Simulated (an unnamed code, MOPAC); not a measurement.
Molecule: GeHCl₂, net charge 1, singlet state. SMILES of the parent species: [Cl][GeH][Cl]
Geometry from a B3LYP-D3(BJ)/def2-TZVP (unnamed code) optimisation:
```
Ge
H 1 1.5238
Cl 1 2.0601 2 121.05
Cl 1 2.0601 2 121.05 3 180.00
```
Charge +1, spin multiplicity 1.

Unscaled harmonic wavenumbers (cm⁻¹) in rising order, each level at its own minimum reached from this structure; the order of modes can differ between levels, and a negative number is imaginary. B3LYP-D3(BJ)/def2-TZVP (unnamed code): 153, 448, 472, 529, 674, 2196.

PM3 (MOPAC): 120, 346, 369, 383, 602, 1814. Zero-point energy 5.2 against 6.4 kcal/mol; where all levels lie over 400 cm⁻¹, the wavenumbers are on average 0.859 times those of B3LYP-D3(BJ)/def2-TZVP.

HF/6-31G* with LANL2DZ past Ar (unnamed code): 164, 464, 489, 522, 760, 2323. Zero-point energy 6.8 against 6.4 kcal/mol; where all levels lie over 400 cm⁻¹, the wavenumbers are on average 1.092 times those of B3LYP-D3(BJ)/def2-TZVP.
